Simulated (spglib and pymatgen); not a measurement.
V$_{2}$Ga$_{5}$ in P4/mbm

Space group P4/mbm (No. 127); a = b = 8.9046 Å, c = 2.6571 Å, α = β = γ = 90.00°

```csv
atom,site,symmetry,x,y,z
V,4h,m.2m,0.1795,0.3205,0.5000
Ga,8i,m..,0.2069,0.0616,0.0000
Ga,2d,m.mm,0.0000,0.5000,0.0000
```

In the conventional cell, repeated periodically, the V atom at (0.1795, 0.3205, 0.5000) of the first cell is removed; no atom relaxes.

What space group results, and how do the sites split?

Orthorhombic, point group mm2 (order 4, from 16), Pearson symbol oS26. Sites in one of the equivalent settings:

Space group Amm2 (No. 38); a = 2.657 Å, b = c = 12.593 Å, α = β = γ = 90.00°

```
atom  site  symmetry       x       y       z
----  ----  --------  ------  ------  ------
V       4e       m..  0.5000  0.3205  0.5000
V       2b       mm2  0.5000  0.5000  0.8205
Ga      4d       m..  0.0000  0.1158  0.1774
Ga      4d       m..  0.0000  0.3842  0.3226
Ga      4d       m..  0.0000  0.3226  0.1158
Ga      4d       m..  0.0000  0.1774  0.3842
Ga      2a       mm2  0.0000  0.0000  0.0000
Ga      2a       mm2  0.0000  0.0000  0.5000
```

The structure is the DFT-relaxed one (GGA, GGA+U or r2SCAN) of Materials Project entry mp-20405. Worked out with spglib and pymatgen to 0.01 Å.
